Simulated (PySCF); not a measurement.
Gas-phase reaction: 2 B₃O₃H₃ + 3 BF₃ + 3 O₃ ⇌ 3 B₃O₃F₃ + 3 H₂O₂

Method: PySCF energies (xtb for GFN2) plus ideal-gas RRHO corrections (1 bar). 'Table' is the NASA 1993 thermochemical table (part measured, part estimated). After a fit of one offset per element over all species, the range-separated, M06-2X, PBE0/def2-QZVP and CCSD(T)/def2-TZVPP enthalpies, where run, lie to one side of the table for B₃O₃H₃ (+31 kJ/mol), O₃ (+19 kJ/mol), B₃O₃F₃ (-22 kJ/mol): a fault of the table's entry, another state or a shared error of the levels is possible; this was not checked at source. S°(298 K) at PBE0/def2-TZVP differs from the NASA 1993 table for H₂O₂ (-8 J/mol/K); whether the harmonic model or the table's entry is off was not settled. † marks an energy on the PBE0/def2-TZVP geometry and frequencies; other levels use their own. 6-31G* has spherical d functions here. All species are closed-shell singlets. B3LYP is the form with VWN-RPA correlation. For this reaction the table lies outside the span of B3LYP, M06-2X, MP2, PBE0, r2SCAN, ωB97M-V, ωB97X-V in their largest bases here; which side is off was not settled. No R ln 2 is added for the mirror-image form of H₂O₂. The harmonic model lacks anharmonicity and excited electronic states, which grow with temperature; levels with a mode under 35 cm⁻¹ are left out. Strong static correlation: O₃. Internal rotation in H₂O₂ is treated as a harmonic vibration of one conformer, which makes the entropy rough. The table's entry may be an old estimate for B₃O₃H₃, B₃O₃F₃ (not checked at source). Warning, point group unlike the PBE0 one: H₂O₂ (GFN2-xTB).

log10 K (1 bar standard state):

```tsv
T (K)	table	B3LYP/6-31G*	GFN2-xTB	HF/6-31G*	M06-2X/def2-TZVP†
500	200.9	205.5	199.7	259.0	237.0
600	164.6	168.5	163.7	213.0	194.6
1000	92.3	94.5	92.0	121.2	110.2
1200	74.3	76.1	74.1	98.3	89.1
2000	38.3	39.4	38.5	52.6	47.1
```
Ten kJ in ΔG° is worth 1.04 decades in K at 500 K and 0.26 at 2000 K.
